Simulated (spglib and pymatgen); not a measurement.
**Cd2SnGeAs4 in I-4**

```cif
data_As8Cd4Ge2Sn2
_chemical_formula_sum 'Cd4 Sn2 Ge2 As8'
_space_group_name_H-M_alt 'I-4'
_space_group_IT_number 82
_space_group_name_Hall 'I -4'
_cell_length_a 6.14911
_cell_length_b 6.14911
_cell_length_c 11.82195
_cell_angle_alpha 90.000
_cell_angle_beta 90.000
_cell_angle_gamma 90.000
loop_
_atom_site_label
_atom_site_type_symbol
_atom_site_symmetry_multiplicity
_atom_site_Wyckoff_symbol
_atom_site_fract_x
_atom_site_fract_y
_atom_site_fract_z
_atom_site_occupancy
Cd1 Cd 2 d 0.50000 0.00000 0.25000 1
Cd2 Cd 2 a 0.00000 0.00000 0.00000 1
Sn1 Sn 2 b 0.00000 0.00000 0.50000 1
Ge1 Ge 2 c 0.00000 0.50000 0.25000 1
As1 As 8 g 0.23385 0.26293 0.36947 1
```

### Question
What layers does a cut along (001) meet, and what is the surface unit cell?

### Answer
Surface mesh 6.149 Å × 6.149 Å, angle 90.0°, area 37.81 Å². The stacking repeats (up to a lateral shift) every 5.911 Å. Layers (atoms within 0.1 Å grouped), per mesh:

```json
[
 {"layer": "1", "height (Å)": "0.00", "atoms": "As2", "gap to next (Å)": "1.41"},
 {"layer": "2", "height (Å)": "1.41", "atoms": "Cd Ge", "gap to next (Å)": "1.41"},
 {"layer": "3", "height (Å)": "2.82", "atoms": "As2", "gap to next (Å)": "1.54"},
 {"layer": "4", "height (Å)": "4.37", "atoms": "Cd Sn", "gap to next (Å)": "1.54"}
]
```

Coordinates from mp-1226967 of the Materials Project (computed, not measured). (spglib and pymatgen; tolerance 0.01 Å.)
